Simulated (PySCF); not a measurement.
Gas-phase reaction: 2 GeCl4 ⇌ 2 GeCl3 + Cl2

Energies from PySCF, thermal terms from the rigid-rotor harmonic-oscillator model, ideal gas at 1 bar. † marks an energy on the PBE0/def2-TZVP geometry and frequencies; other levels use their own. CCSD(T) freezes the core. 6-31G* has spherical d functions here. Open shells (unrestricted): GeCl3 (multiplicity 2); the rest are closed-shell singlets. B3LYP is the form with VWN-RPA correlation. Ge: all electrons, no relativistic terms. GeCl3: computed as isolated molecules; such fragments, hydroxides, amides, oligomers or adducts are transient or little studied in the gas. CCSD(T) isn't extrapolated to the basis-set limit.

```json
[
 {"level": "B3LYP/6-31G*", "ΔH°(298 K), kJ": "460"},
 {"level": "B3LYP/def2-TZVP†", "ΔH°(298 K), kJ": "458"},
 {"level": "BLYP/def2-TZVP†", "ΔH°(298 K), kJ": "416"},
 {"level": "CCSD(T)/def2-SVP†", "ΔH°(298 K), kJ": "552"},
 {"level": "HF/6-31G*", "ΔH°(298 K), kJ": "479"},
 {"level": "M06-2X/def2-TZVP†", "ΔH°(298 K), kJ": "?"},
 {"level": "PBE/def2-TZVP†", "ΔH°(298 K), kJ": "?"},
 {"level": "PBE0/def2-SVP†", "ΔH°(298 K), kJ": "?"},
 {"level": "LDA/def2-TZVP†", "ΔH°(298 K), kJ": "?"},
 {"level": "ωB97M-V/def2-TZVP†", "ΔH°(298 K), kJ": "517"},
 {"level": "ωB97X-V/def2-TZVP†", "ΔH°(298 K), kJ": "536"}
]
```

Q: Complete the blanks.

A: 
- M06-2X/def2-TZVP†, ΔH°(298 K), kJ: 516
- PBE/def2-TZVP†, ΔH°(298 K), kJ: 455
- PBE0/def2-SVP†, ΔH°(298 K), kJ: 521
- LDA/def2-TZVP†, ΔH°(298 K), kJ: 510
